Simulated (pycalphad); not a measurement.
An equivalent pycalphad script:

```python
from pycalphad import Database, equilibrium, calculate, variables as v
import numpy as np
db = Database('COST507.tdb')
comps = ['CR', 'CU', 'VA']
phases = ['BCC_A2', 'FCC_A1', 'LIQUID']
eq = equilibrium(db, comps, phases, {v.X('CU'): 0.2812, v.T: np.arange(2400, 499, -100), v.P: 101325, v.N: 1}, output=['HM', 'SM'])
```

All values are pycalphad results on the COST 507 light-alloy database (1999) (1 atm), not direct measurements. These are 1990s assessments: newer ones move some temperatures and phases. Amounts are mole fractions of atoms. Kinetics are ignored, which matters at the lower temperatures.

Results at three of the temperatures:

```
T = 1700.00 K, P = 101325 Pa, N = 1 mol of atoms
G = -88505 J/mol, H = 50368 J/mol, S = 81.69 J/(mol K)  (SER reference)
chemical potentials (J/mol): Cr -83100, Cu -102322
phase             fraction      x(Cr)      x(Cu)
BCC_A2              0.6804     1.0000   4.58e-07
LIQUID              0.3196     0.1203     0.8797
```

```
T = 1600.00 K, P = 101325 Pa, N = 1 mol of atoms
G = -80496 J/mol, H = 45243 J/mol, S = 78.59 J/(mol K)  (SER reference)
chemical potentials (J/mol): Cr -75636, Cu -92918
phase             fraction      x(Cr)      x(Cu)
BCC_A2              0.6991     1.0000   2.02e-07
LIQUID              0.3009     0.0654     0.9346
```

```
T = 800.00 K, P = 101325 Pa, N = 1 mol of atoms
G = -28320 J/mol, H = 13290 J/mol, S = 52.01 J/(mol K)  (SER reference)
chemical potentials (J/mol): Cr -26138, Cu -33897
phase             fraction      x(Cr)      x(Cu)
BCC_A2              0.7188     1.0000   5.56e-14
FCC_A1              0.2812   2.24e-05     1.0000
```

Changes of the phase set, refined by bisection:

| T (K) | phases above | phases below |
|---|---|---|
| 1937.3 | LIQUID | BCC_A2 + LIQUID |
| 1346 ± 2 | BCC_A2 + LIQUID | BCC_A2 + FCC_A1 |

FCC_A1 is fcc; BCC_A2 is bcc.
